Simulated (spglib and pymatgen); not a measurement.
An unreduced description of a crystal follows.

```
TbZn12
1.0
    5.14231     0.59571    -4.27821
    6.54536    -1.49652     0.14121
    4.60177    -6.09789    -4.34780
Tb Zn
1 12
Direct
  0.12031   0.04022   0.22685
  0.47449   0.39440   0.87267
  0.40301   0.32292   0.44415
  0.62031   0.04022   0.72685
  0.62031   0.54022   0.00955
  0.62031   0.04022   0.22685
  0.12031   0.04022   0.58103
  0.12031   0.54022   0.72685
  0.62031   0.54022   0.44415
  0.12031   0.54022   0.22685
  0.12031   0.04022   0.87267
  0.76613   0.68604   0.58103
  0.83761   0.75752   0.00955
```

Problem. Find the space group, the conventional cell and the occupied Wyckoff positions.

Solution. Tetragonal, point group 4/mmm, Pearson symbol tI26; the primitive cell holds 13 atoms. Sites, in one of the equivalent choices of origin:

Space group I4/mmm (No. 139); a = b = 8.7900 Å, c = 5.0870 Å, α = β = γ = 90.00°

```tsv
atom	site	symmetry	x	y	z
Tb	2a	4/mmm	0.0000	0.0000	0.0000
Zn	8f	..2/m	0.2500	0.2500	0.2500
Zn	8i	m2m.	0.0000	0.3542	0.0000
Zn	8j	m2m.	0.0000	0.2173	0.5000
```

Coordinates from mp-1104493 of the Materials Project (computed, not measured). Worked out with spglib and pymatgen to 0.01 Å.
